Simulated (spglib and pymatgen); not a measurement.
This cell was written in a non-standard basis with a shifted origin.

```
LaNi5H7
1.0
    2.66020     4.60759     8.64433
    5.32039     0.00000     8.64433
    7.98059    -4.60759     0.00000
H La Ni
14 2 10
Direct
  0.16406   0.85619   0.74658
  0.64439   0.37585   0.74658
  0.68372   0.33652   0.26625
  0.37955   0.42521   0.31512
  0.41902   0.88574   0.66161
  0.84008   0.96468   0.77565
  0.42712   0.33007   0.84953
  0.87955   0.42521   0.12214
  0.91902   0.88574   0.31512
  0.66406   0.85619   0.25969
  0.34008   0.96468   0.12214
  0.92712   0.33007   0.68286
  0.14439   0.37585   0.74003
  0.18372   0.33652   0.25969
  0.12475   0.93481   0.21383
  0.62475   0.93481   0.71383
  0.85805   0.97079   0.44627
  0.58611   0.01209   0.34185
  0.85286   0.97598   0.94367
  0.11106   0.96219   0.86680
  0.08611   0.01209   0.50852
  0.85546   0.47339   0.44540
  0.61106   0.96219   0.03347
  0.35546   0.47339   0.94367
  0.35286   0.97598   0.94281
  0.35805   0.97079   0.44540
```

Q: Determine the space group and list the independent atoms.

A: Hexagonal, point group 6mm, Pearson symbol hP26; the primitive cell holds 26 atoms. Sites, in one of the equivalent choices of origin:

Space group P6₃mc (No. 186); a = b = 5.3204 Å, c = 8.6443 Å, α = β = 90.00°, γ = 120.00°

```csv
atom,site,symmetry,x,y,z
La,2a,3m.,0.0000,0.0000,0.4800
Ni,6c,.m.,0.5009,0.0017,0.2493
Ni,2b,3m.,0.3333,0.6667,0.4937
Ni,2b,3m.,0.3333,0.6667,0.0187
H,6c,.m.,0.5066,0.0131,0.4407
H,2b,3m.,0.6667,0.3333,0.1777
H,6c,.m.,0.1535,0.3070,0.2252
```

Coordinates from mp-23671 of the Materials Project (computed, not measured). Analysis: spglib and pymatgen, 0.01 Å.
